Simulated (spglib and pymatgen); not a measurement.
**SmCo9Si2 structure problem**

```yaml
crystal:
  lattice:
    - [-4.84877, 4.84877, 3.14983]
    - [4.84877, -4.84877, 3.14983]
    - [4.84877, 4.84877, -3.14983]
  atoms:
    - { symbol: Sm, position: [0.50000, 0.50000, 0.00000] }
    - { symbol: Sm, position: [0.25000, 0.75000, 0.50000] }
    - { symbol: Co, position: [0.00000, 0.00000, 0.00000] }
    - { symbol: Co, position: [0.75000, 0.25000, 0.50000] }
    - { symbol: Co, position: [0.01595, 0.68607, 0.08202] }
    - { symbol: Co, position: [0.43607, 0.85405, 0.17012] }
    - { symbol: Co, position: [0.60405, 0.93393, 0.91798] }
    - { symbol: Co, position: [0.68393, 0.26595, 0.82988] }
    - { symbol: Co, position: [0.73405, 0.31607, 0.17012] }
    - { symbol: Co, position: [0.31393, 0.98405, 0.91798] }
    - { symbol: Co, position: [0.14595, 0.56393, 0.82988] }
    - { symbol: Co, position: [0.06607, 0.39595, 0.08202] }
    - { symbol: Co, position: [0.73405, 0.56393, 0.41798] }
    - { symbol: Co, position: [0.31393, 0.39595, 0.32988] }
    - { symbol: Co, position: [0.14595, 0.31607, 0.58202] }
    - { symbol: Co, position: [0.06607, 0.98405, 0.67012] }
    - { symbol: Co, position: [0.01595, 0.93393, 0.32988] }
    - { symbol: Co, position: [0.43607, 0.26595, 0.58202] }
    - { symbol: Co, position: [0.60405, 0.68607, 0.67012] }
    - { symbol: Co, position: [0.68393, 0.85405, 0.41798] }
    - { symbol: Si, position: [0.87500, 0.12500, 0.25000] }
    - { symbol: Si, position: [0.87500, 0.12500, 0.75000] }
    - { symbol: Si, position: [0.87500, 0.62500, 0.75000] }
    - { symbol: Si, position: [0.37500, 0.12500, 0.25000] }
```

Question: Give the reciprocal lattice vectors (with 2π) and the volume of the Brillouin zone.

Answer: rows in 1/Å:
```
0.0000  0.6479  0.9974
0.6479  0.0000  0.9974
0.6479  0.6479  0.0000
```

Zone volume 0.8374 Å⁻³.

Question: Reduce the Γ-centred 8×8×8 Monkhorst–Pack mesh by symmetry and time reversal: how many points are left?

Answer: 59 of 512.

Structure: Materials Project mp-17623, relaxed with DFT. Analysis: spglib and pymatgen, 0.01 Å.
